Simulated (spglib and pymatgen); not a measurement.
Space group P2₁/c (No. 14); a = 5.4604 Å, b = 5.5756 Å, c = 9.4887 Å, α = γ = 90.00°, β = 125.13°

| atom | site | symmetry | x | y | z |
|---|---|---|---|---|---|
| Ca | 4e | 1 | 0.7428 | 0.4521 | 0.2510 |
| Mg | 2c | -1 | 0.0000 | 0.0000 | 0.5000 |
| Re | 2b | -1 | 0.5000 | 0.5000 | 0.5000 |
| O | 4e | 1 | 0.3543 | 0.7150 | 0.0462 |
| O | 4e | 1 | 0.2582 | 0.1963 | 0.0450 |
| O | 4e | 1 | 0.1708 | 0.5262 | 0.2581 |

**Question.** Expand the sites to the full conventional cell.

**Answer.** 20 atoms, in fractional coordinates:

```csv
atom,x,y,z
Ca,0.2572,0.5479,0.7490
Ca,0.2572,0.9521,0.2490
Ca,0.7428,0.0479,0.7510
Ca,0.7428,0.4521,0.2510
Mg,0.0000,0.0000,0.5000
Mg,0.0000,0.5000,0.0000
Re,0.5000,0.0000,0.0000
Re,0.5000,0.5000,0.5000
O,0.3543,0.7150,0.0462
O,0.3543,0.7850,0.5462
O,0.6457,0.2150,0.4538
O,0.6457,0.2850,0.9538
O,0.2582,0.1963,0.0450
O,0.2582,0.3037,0.5450
O,0.7418,0.6963,0.4550
O,0.7418,0.8037,0.9550
O,0.1708,0.5262,0.2581
O,0.1708,0.9738,0.7581
O,0.8292,0.0262,0.2419
O,0.8292,0.4738,0.7419
```

The structure is the DFT-relaxed one (GGA, GGA+U or r2SCAN) of Materials Project entry mp-1227487. By spglib and pymatgen, symprec 0.01 Å.
